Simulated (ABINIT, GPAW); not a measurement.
A GPAW input for a self-consistent single point of BaMg₂As₂ (P1, 5 atoms in the cell) (DFT PBEsol, plane waves, GPAW PAW datasets PBEsol (made by gpaw-setup)):

```python
from ase import Atoms
from ase.units import GPa
from gpaw import GPAW

atoms = Atoms(['Ba', 'Mg', 'Mg', 'As', 'As'],
              cell=[[4.492980, 0.000000, 0.000000],
                    [-2.246490, 3.891035, 0.000000],
                    [0.000000, 0.000000, 7.770060]],
              scaled_positions=[[-0.003877, -0.010115, -0.004774],
                                [0.677128, 0.341780, 0.376185],
                                [0.334227, 0.666166, 0.626016],
                                [0.653169, 0.323892, 0.724161],
                                [0.339353, 0.678277, 0.278412]],
              pbc=True)

calc = GPAW(mode={'name': 'pw', 'ecut': 800},
            xc='PBEsol',
            kpts={'size': (4, 4, 2), 'gamma': True},
            occupations={'name': 'fermi-dirac', 'width': 0.05},
            nbands=-8,
            convergence={'forces': 0.001, 'bands': -6},
            symmetry={'symmorphic': False, 'tolerance': 0.0005},
            maxiter=150)

atoms.calc = calc

energy = atoms.get_potential_energy()
print('Energy (eV):', round(energy, 6))
forces = atoms.get_forces()
print('Forces (eV/Ang):')
print(forces.round(5))
stress = atoms.get_stress()
print('Stress (GPa, Voigt):', (stress / GPa).round(4))
```

Translate this input to ABINIT.

One input that does it (others would too):

```
# Ba(MgAs)2, PseudoDojo nc-sr-04 PBEsol standard
pp_dirpath "./"
pseudos "Ba.upf, Mg.upf, As.upf"
acell 8.4905016834 8.4905019801 14.6832853719
rprim
         1.0000000000    0.0000000000    0.0000000000
        -0.4999999825    0.8660254139    0.0000000000
         0.0000000000    0.0000000000    1.0000000000
natom 5
ntypat 3
znucl 56 12 33
typat 1 2 2 3 3
xcart
         2.2517939629    3.8516771810    7.7329657336
         2.2745172092    1.3298779423    2.9229800211
         0.0051399691    2.5920752218    4.8641818810
         2.2070551145    1.2602751082    5.6267744197
         0.0009637442    2.6391995467    2.1632779447
      Angstrom
ecut 42
ixc -116133
occopt 3
tsmear 0.00183747
nband 39
kptopt 1
ngkpt 4 4 2
nshiftk 1
shiftk 0 0 0
nstep 60
tolvrs 1.0e-10
prtwf 0
prtden 0
prtvol 1
enunit 1
```

Basis settings and potentials, where a program has them, do not carry over. This input uses DFT, PBEsol, plane waves, norm-conserving pseudopotentials (PseudoDojo nc-sr-04 PBEsol standard).

The starting cell comes from a database of computed structures (which also holds hypothetical and non-ambient phases and stackings), without a prior relaxation at this level. Its atoms were displaced at random from the sites of space group no. 164.
